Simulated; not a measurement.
CH4B, SMILES `[BH-]C` (singlet; the order of the spin states depends on the level) (charge -1, multiplicity 1). This singlet lies 0.25 eV below the relaxed triplet at the level frozen-core CCSD(T)/aug-cc-pVTZ // PBE0-D3(BJ)/def2-TZVPD; other levels give the other order.

All values below come from r2SCAN0/aug-cc-pVTZ // PBE0-D3(BJ)/def2-TZVPD.

Input for the program:
```yaml
crystal:
  periodic: [false, false, false]
  atoms:
    - { symbol: B, position_ang: [1.062734, -0.615617, -0.130834] }
    - { symbol: C, position_ang: [-0.436569, -0.071172, -0.04406] }
    - { symbol: H, position_ang: [1.775786, 0.346494, 0.189881] }
    - { symbol: H, position_ang: [-0.541875, 0.81411, -0.702784] }
    - { symbol: H, position_ang: [-1.236415, -0.772016, -0.296433] }
    - { symbol: H, position_ang: [-0.623662, 0.298201, 0.984229] }
basis:
  gaussian: { orbitals: aug-cc-pVTZ }
hamiltonian:
  xc: r2scan0
total_charge: -1
```

Output:

```
Functional definition: r2SCAN0
688 factors; their error is unknown
mean field evaluation 1: about -1772.9998 eV, gradient 2.5e1 eV
mean field evaluation 2: about -1764.6800 eV, gradient 4.3e1 eV
mean field evaluation 4: about -1774.9581 eV, gradient 2.9e0 eV
mean field evaluation 8: about -1775.0166 eV, gradient 6.5e-2 eV
mean field evaluation 16: about -1775.0004 eV, gradient 3.1e-4 eV
mean field -1775.00037682 eV, -65.2300607095 hartree, gradient 8.2e-5 eV, S^2 0.000000; 0 other end points of the search recorded, 0 dependent functions left out
reference -1775.00039006 eV, -65.2300611962 hartree; 8, 8 occupied and 176, 176 virtual orbitals, 688 factors
Total energy: -1775.00039006 eV, -65.2300611962 hartree
```
